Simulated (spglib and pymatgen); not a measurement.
## Ba(YSe₂)₂ structure problem

Here is the system:

```cif
data_Ba4Se16Y8
_chemical_formula_sum 'Ba4 Y8 Se16'
_space_group_name_H-M_alt 'P 1'
_space_group_IT_number 1
_cell_length_a 12.81915
_cell_length_b 4.20571
_cell_length_c 15.18759
_cell_angle_alpha 90.000
_cell_angle_beta 90.000
_cell_angle_gamma 90.000
loop_
_space_group_symop_operation_xyz
  'x, y, z'
loop_
_atom_site_label
_atom_site_type_symbol
_atom_site_fract_x
_atom_site_fract_y
_atom_site_fract_z
_atom_site_occupancy
Ba1 Ba 0.74073 0.25000 0.83550 1
Ba2 Ba 0.25927 0.75000 0.16450 1
Ba3 Ba 0.75927 0.75000 0.33550 1
Ba4 Ba 0.24073 0.25000 0.66450 1
Y1 Y 0.57936 0.25000 0.09999 1
Y2 Y 0.42064 0.75000 0.90001 1
Y3 Y 0.92064 0.75000 0.59999 1
Y4 Y 0.07936 0.25000 0.40001 1
Y5 Y 0.06439 0.25000 0.89103 1
Y6 Y 0.93561 0.75000 0.10897 1
Y7 Y 0.43561 0.75000 0.39103 1
Y8 Y 0.56439 0.25000 0.60897 1
Se1 Se 0.58464 0.25000 0.42358 1
Se2 Se 0.41536 0.75000 0.57642 1
Se3 Se 0.91536 0.75000 0.92358 1
Se4 Se 0.08464 0.25000 0.07642 1
Se5 Se 0.79357 0.25000 0.16274 1
Se6 Se 0.20643 0.75000 0.83726 1
Se7 Se 0.70643 0.75000 0.66274 1
Se8 Se 0.29357 0.25000 0.33726 1
Se9 Se 0.87464 0.25000 0.47523 1
Se10 Se 0.12536 0.75000 0.52477 1
Se11 Se 0.62536 0.75000 0.97523 1
Se12 Se 0.37464 0.25000 0.02477 1
Se13 Se 0.97594 0.25000 0.71677 1
Se14 Se 0.02406 0.75000 0.28323 1
Se15 Se 0.52406 0.75000 0.21677 1
Se16 Se 0.47594 0.25000 0.78323 1
```

**Question.** Find the space group, the conventional cell and the occupied Wyckoff positions.

**Answer.** Orthorhombic, point group mmm, Pearson symbol oP28; the primitive cell holds 28 atoms. Sites, in one of the equivalent choices of origin:

Space group Pnma (No. 62); a = 12.819 Å, b = 4.206 Å, c = 15.188 Å, α = β = γ = 90.00°

```tsv
atom	site	symmetry	x	y	z
Ba	4c	.m.	0.2407	0.2500	0.6645
Y	4c	.m.	0.0794	0.2500	0.4000
Y	4c	.m.	0.0644	0.2500	0.8910
Se	4c	.m.	0.0846	0.2500	0.0764
Se	4c	.m.	0.2936	0.2500	0.3373
Se	4c	.m.	0.3746	0.2500	0.0248
Se	4c	.m.	0.0241	0.7500	0.2832
```

The structure is the DFT-relaxed one (GGA, GGA+U or r2SCAN) of Materials Project entry mp-1193099. (spglib and pymatgen; tolerance 0.01 Å.)
